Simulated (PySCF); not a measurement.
Gas-phase reaction: 2 SiH + 3 F2 ⇌ SiH2F2 + SiF4

Method: PySCF energies plus ideal-gas RRHO corrections (1 bar). 'Table' is the NASA 1993 thermochemical table (part measured, part estimated). After a fit of one offset per element over all species, the range-separated, M06-2X, PBE0/def2-QZVP and CCSD(T)/def2-TZVPP enthalpies, where run, lie to one side of the table for SiH2F2 (+16 kJ/mol): a fault of the table's entry, another state or a shared error of the levels is possible; this was not checked at source. † marks an energy on the PBE0/def2-TZVP geometry and frequencies. Open shells (unrestricted): SiH (multiplicity 2); the rest are closed-shell singlets. Spin-orbit splitting is ignored; it lowers the true energy and changes the entropy of SiH. The table's entry may be an old estimate for SiH, SiH2F2 (not checked at source).

BLYP/def2-TZVP† gives ΔH°(298 K) = -2904.2 kJ.

What does ωB97X-V/def2-TZVP† give, and where does the table lie?

ωB97X-V/def2-TZVP†: -3089.8 kJ. Table: -3159.1 kJ.
